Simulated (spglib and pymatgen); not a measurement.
Simulated powder pattern, Fe Kα, λ = 1.93735 Å (kinematic, ideal powder, no thermal factors, no anomalous dispersion; the 14 strongest lines at most, above 1 %, up to 2θ = 90°):

```tsv
2θ (°)	I/Imax (%)
39.74	33
44.54	15
46.94	8.3
49.15	50
49.45	24
57.28	50
57.37	100
57.64	52
61.11	9.2
64.89	8.4
65.14	21
68.72	8.0
82.35	7.6
88.65	9.4
```

Task: Pick the candidate that matches the pattern.
(A) Dy5(SiSb)2, Cmce (No. 64), a = 15.0793 Å, b = 7.8385 Å, c = 7.8631 Å, α = β = γ = 90.00°
(B) Tb2Si5Ni3, Ibam (No. 72), a = 9.5401 Å, b = 11.0716 Å, c = 5.6454 Å, α = β = γ = 90.00°
(C) Nd3(SiNi3)2, Im-3m (No. 229), a = b = c = 8.9245 Å, α = β = γ = 90.00°
(D) Dy(SiNi5)2, P4/nmm, origin choice 1 (No. 129), a = b = 8.0838 Å, c = 4.6317 Å, α = β = γ = 90.00°

Result: D, Dy(SiNi5)2, P4/nmm, origin choice 1 (No. 129), a = b = 8.0838 Å, c = 4.6317 Å, α = β = γ = 90.00°

Other candidates: Tb2Si5Ni3, DFT-relaxed, Materials Project mp-15204; Dy5(SiSb)2, DFT-relaxed, Materials Project mp-1212829; Nd3(SiNi3)2, DFT-relaxed, Materials Project mp-1190765.

Coordinates from mp-542389 of the Materials Project (computed, not measured). Worked out with spglib and pymatgen to 0.01 Å.
